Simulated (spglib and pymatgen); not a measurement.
Simulated powder pattern, Cu Kα, λ = 1.54184 Å (kinematic, ideal powder, no thermal factors, no anomalous dispersion; the 14 strongest lines at most, above 1 %, up to 2θ = 90°):

| 2θ (°) | I/Imax (%) |
|---|---|
| 22.21 | 20 |
| 30.63 | 30 |
| 31.48 | 49 |
| 37.94 | 51 |
| 42.37 | 37 |
| 42.47 | 89 |
| 44.40 | 100 |
| 45.32 | 49 |
| 60.54 | 25 |
| 63.77 | 21 |
| 70.23 | 24 |
| 74.41 | 15 |
| 81.10 | 16 |
| 83.06 | 15 |

Task: Which structure gives this pattern?
A. CeSiNi, I4₁md (No. 109), a = b = 4.0392 Å, c = 13.8976 Å, α = β = γ = 90.00°
B. Lu(SiNi)2, I4/mmm (No. 139), a = b = 3.8870 Å, c = 9.4303 Å, α = β = γ = 90.00°
C. CeSiNi4, Cmmm (No. 65), a = 5.0271 Å, b = 8.0697 Å, c = 4.0022 Å, α = β = γ = 90.00°
D. Sm(SiNi)2, I4/mmm (No. 139), a = b = 3.9968 Å, c = 9.5447 Å, α = β = γ = 90.00°

Result: C, CeSiNi4, Cmmm (No. 65), a = 5.0271 Å, b = 8.0697 Å, c = 4.0022 Å, α = β = γ = 90.00°

Other candidates: Lu(SiNi)2, DFT-relaxed, Materials Project mp-12100; Sm(SiNi)2, DFT-relaxed, Materials Project mp-3939; CeSiNi, DFT-relaxed, Materials Project mp-20710.

The structure is the DFT-relaxed one (GGA, GGA+U or r2SCAN) of Materials Project entry mp-1072537. (spglib and pymatgen; tolerance 0.01 Å.)
